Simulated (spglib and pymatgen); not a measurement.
## CaAl$_{2}$SiO$_{6}$: one structure

Space group P2/c (No. 13); a = 5.3343 Å, b = 8.7513 Å, c = 9.6969 Å, α = 90.00°, β = 105.37°, γ = 90.00°

| atom | site | symmetry | x | y | z |
|---|---|---|---|---|---|
| Ca | 2e | 2 | 0.0000 | 0.0633 | 0.2500 |
| Ca | 2f | 2 | 0.5000 | 0.4420 | 0.2500 |
| Al | 4g | 1 | 0.1761 | 0.3463 | 0.4663 |
| Al | 2e | 2 | 0.0000 | 0.6528 | 0.2500 |
| Al | 2f | 2 | 0.5000 | 0.1608 | 0.7500 |
| Si | 4g | 1 | 0.3263 | 0.1521 | 0.0422 |
| O | 4g | 1 | 0.2374 | 0.1576 | 0.8642 |
| O | 4g | 1 | 0.3057 | 0.0127 | 0.6178 |
| O | 4g | 1 | 0.6178 | 0.2248 | 0.1042 |
| O | 4g | 1 | 0.2676 | 0.6771 | 0.1541 |
| O | 4g | 1 | 0.1959 | 0.5197 | 0.3831 |
| O | 4g | 1 | 0.1325 | 0.2631 | 0.1056 |

Primitive lattice vectors (Å):
```
 5.3343   0.0000   0.0000
 0.0000   8.7513   0.0000
-2.5707   0.0000   9.3499
```

### Question
Give the reciprocal lattice vectors (with 2π) and the volume of the Brillouin zone.

### Answer
rows in 1/Å:
```
1.1779  0.0000  0.3239
0.0000  0.7180  0.0000
0.0000  0.0000  0.6720
```

Zone volume 0.5683 Å⁻³.

### Question
Reduce the Γ-centred 8×4×4 Monkhorst–Pack mesh by symmetry and time reversal: how many points are left?

### Answer
54 of 128.

Coordinates from mp-1019584 of the Materials Project (computed, not measured). Worked out with spglib and pymatgen to 0.01 Å.
